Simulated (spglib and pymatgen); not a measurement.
# Na3Cd in Fm-3m

```cif
data_Cd4Na12
_chemical_formula_sum 'Na12 Cd4'
_space_group_name_H-M_alt 'Fm-3m'
_space_group_IT_number 225
_space_group_name_Hall '-F 4 2 3'
_cell_length_a 7.75248
_cell_length_b 7.75248
_cell_length_c 7.75248
_cell_angle_alpha 90.000
_cell_angle_beta 90.000
_cell_angle_gamma 90.000
loop_
_atom_site_label
_atom_site_type_symbol
_atom_site_symmetry_multiplicity
_atom_site_Wyckoff_symbol
_atom_site_fract_x
_atom_site_fract_y
_atom_site_fract_z
_atom_site_occupancy
Na1 Na 8 c 0.25000 0.25000 0.25000 1
Na2 Na 4 b 0.50000 0.50000 0.50000 1
Cd1 Cd 4 a 0.00000 0.00000 0.00000 1
```

How many optical modes are there at Γ, of which symmetry, and which show in IR and Raman spectra?

Point group m-3m, 4 atoms in the primitive cell, 12 modes. Γ = T2g + 3T1u. Acoustic: T1u. IR active: 2T1u. Raman active: T2g. Silent: none. (Labels as in phonopy's character tables, standard setting.)

Structure: Materials Project mp-1186024, relaxed with DFT. (spglib and pymatgen; tolerance 0.01 Å.)
